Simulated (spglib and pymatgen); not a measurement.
Ca3MnN3: a form to analyse

This cell was written in a non-standard basis with a shifted origin.

```cif
data_Ca6Mn2N6
_chemical_formula_sum 'Ca6 Mn2 N6'
_space_group_name_H-M_alt 'P 1'
_space_group_IT_number 1
_cell_length_a 10.22103
_cell_length_b 11.38706
_cell_length_c 6.60378
_cell_angle_alpha 133.998
_cell_angle_beta 140.703
_cell_angle_gamma 26.156
loop_
_space_group_symop_operation_xyz
  'x, y, z'
loop_
_atom_site_label
_atom_site_type_symbol
_atom_site_fract_x
_atom_site_fract_y
_atom_site_fract_z
_atom_site_occupancy
Ca1 Ca 0.54475 0.30910 0.11938 1
Ca2 Ca 0.12007 0.30910 0.27002 1
Ca3 Ca 0.05628 0.30910 0.69470 1
Ca4 Ca 0.85257 0.80910 0.27002 1
Ca5 Ca 0.27725 0.80910 0.11938 1
Ca6 Ca 0.34104 0.80910 0.69470 1
Mn1 Mn 0.74924 0.80910 0.69470 1
Mn2 Mn 0.64808 0.30910 0.69470 1
N1 N 0.82308 0.30910 0.69470 1
N2 N 0.63024 0.80910 0.30980 1
N3 N 0.57424 0.80910 0.69470 1
N4 N 0.38218 0.30910 0.30980 1
N5 N 0.01514 0.80910 0.07960 1
N6 N 0.76708 0.30910 0.07960 1
```

Problem. Find the space group, the conventional cell and the occupied Wyckoff positions.

Solution. Orthorhombic, point group mmm, Pearson symbol oS28; the primitive cell holds 14 atoms. Sites, in one of the equivalent choices of origin:

Space group Cmcm (No. 63); a = 8.365 Å, b = 10.221 Å, c = 5.020 Å, α = 90.00°, β = 90.00°, γ = 90.00°

```csv
atom,site,symmetry,x,y,z
Ca,8g,..m,0.2877,0.3838,0.2500
Ca,4c,m2m,0.0000,0.6076,0.2500
Mn,4c,m2m,0.0000,0.1994,0.2500
N,8g,..m,0.1925,0.1260,0.2500
N,4c,m2m,0.0000,0.3744,0.2500
```

Structure: Materials Project mp-14763, relaxed with DFT. Worked out with spglib and pymatgen to 0.01 Å.
